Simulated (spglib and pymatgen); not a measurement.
```
Nb(FeGe)6
1.0
    5.01491     0.00000     0.00000
   -2.50745     4.34304     0.00000
    0.00000     0.00000     8.14553
Nb Fe Ge
1 6 6
Cartesian
  0.00000   0.00000   0.00000
 -1.25373   2.17152   6.11632
 -1.25373   2.17152   2.02921
  2.50745   0.00000   6.11632
  2.50745   0.00000   2.02921
  1.25373   2.17152   6.11632
  1.25373   2.17152   2.02921
  0.00000   0.00000   5.39698
  0.00000   0.00000   2.74855
  0.00000   2.89536   4.07277
  2.50745   1.44768   4.07277
  0.00000   2.89536   0.00000
  2.50745   1.44768   0.00000
```

Question: Give the reciprocal lattice vectors (with 2π) and the volume of the Brillouin zone.

Answer: rows in 1/Å:
```
1.2529  0.7234  0.0000
0.0000  1.4467  0.0000
0.0000  0.0000  0.7714
```

Zone volume 1.398 Å⁻³.

Question: How many irreducible k-points remain of a Γ-centred 12×12×6 mesh, with time reversal?

Answer: 76 of 864.

Question: Which high-symmetry points and path would a band plot use?

Answer: One answer among several that fit: the path of Hinuma et al. (seekpath, lattice type hP2): Γ–M, M–K, K–Γ, Γ–A, A–L, L–H, H–A, L–M, H–K.

```tsv
point	k1	k2	k3
Γ	0.0000	0.0000	0.0000
M	0.5000	0.0000	0.0000
K	0.3333	0.3333	0.0000
A	0.0000	0.0000	0.5000
L	0.5000	0.0000	0.5000
H	0.3333	0.3333	0.5000
```

The structure is the DFT-relaxed one (GGA, GGA+U or r2SCAN) of Materials Project entry mp-19887. By spglib and pymatgen, symprec 0.01 Å.
